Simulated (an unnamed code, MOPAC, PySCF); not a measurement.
Process, species as SMILES: s1[c](c[c]c1)[GeH3] -> [GeH2][c]1cccs1

Quantity: isomerisation energy (enthalpy at 298 K), in kcal/mol. Terms: no spin-orbit coupling; open shells spin-unrestricted; non-relativistic; 6-31G* and kin with 6d, 5d where marked; no dispersion term unless named; LANL2DZ with its own core potentials from Na on; PM7 with its own dispersion and hydrogen-bond terms; frozen cores in correlated levels (noble-gas shells and the d and f shells of earlier blocks). First-principles rows: single points at B3LYP-D3(BJ) geometries (unnamed code), with unscaled harmonic terms from B3LYP/6-31G* (LANL2DZ past Ar) (unnamed code) at its own minima. Semi-empirical rows: MOPAC heats of formation at their own minima for 298 K. A UHF reference is markedly spin-contaminated in at least one set, which strains HF and MP2.

```json
[
 {"level": "AM1", "program": "MOPAC", "isomerisation energy (enthalpy at 298 K) (kcal/mol)": "-54.3"},
 {"level": "PM7", "program": "MOPAC", "isomerisation energy (enthalpy at 298 K) (kcal/mol)": "-46.9"},
 {"level": "HF/6-31G* with LANL2DZ past Ar", "program": "unnamed code", "isomerisation energy (enthalpy at 298 K) (kcal/mol)": "-27.9"},
 {"level": "SVWN5/6-31G*", "program": "unnamed code", "isomerisation energy (enthalpy at 298 K) (kcal/mol)": "-36.1"},
 {"level": "PBE/STO-3G", "program": "unnamed code", "isomerisation energy (enthalpy at 298 K) (kcal/mol)": "-22.0"},
 {"level": "PBE/6-31G*", "program": "unnamed code", "isomerisation energy (enthalpy at 298 K) (kcal/mol)": "-33.7"},
 {"level": "PBE/def2-SVP", "program": "unnamed code", "isomerisation energy (enthalpy at 298 K) (kcal/mol)": "-33.1"},
 {"level": "PBE/6-31G* with LANL2DZ past Ar", "program": "unnamed code", "isomerisation energy (enthalpy at 298 K) (kcal/mol)": "-34.7"},
 {"level": "BP86/def2-SVP", "program": "PySCF", "isomerisation energy (enthalpy at 298 K) (kcal/mol)": "-32.8"},
 {"level": "B3LYP/6-31G", "program": "unnamed code", "isomerisation energy (enthalpy at 298 K) (kcal/mol)": "-35.2"},
 {"level": "B3LYP/6-31G*", "program": "unnamed code", "isomerisation energy (enthalpy at 298 K) (kcal/mol)": "-33.1"},
 {"level": "B3LYP/6-31G* with LANL2DZ past Ar", "program": "unnamed code", "isomerisation energy (enthalpy at 298 K) (kcal/mol)": "-33.7"},
 {"level": "M06-2X/6-31G* with LANL2DZ past Ar (5d)", "program": "PySCF", "isomerisation energy (enthalpy at 298 K) (kcal/mol)": "-31.7"},
 {"level": "MP2/6-31G* with LANL2DZ past Ar", "program": "unnamed code", "isomerisation energy (enthalpy at 298 K) (kcal/mol)": "-39.9"},
 {"level": "PBE0/def2-TZVPD", "program": "unnamed code", "isomerisation energy (enthalpy at 298 K) (kcal/mol)": "-32.2"},
 {"level": "wB97X-V/def2-TZVPD", "program": "unnamed code", "isomerisation energy (enthalpy at 298 K) (kcal/mol)": "-31.2"}
]
```

No value to compare with is used here. The 14 habitual levels span -54.3 (AM1) to -22.0 kcal/mol (PBE/STO-3G); PBE0/def2-TZVPD gives -32.2.

The levels are drawn from those run, B3LYP/6-31G* more often than the rest, none by its result; left out are runs that failed, that the program found above a lower state of the same kind, or whose <S^2> lies over 0.5 above the pure value.
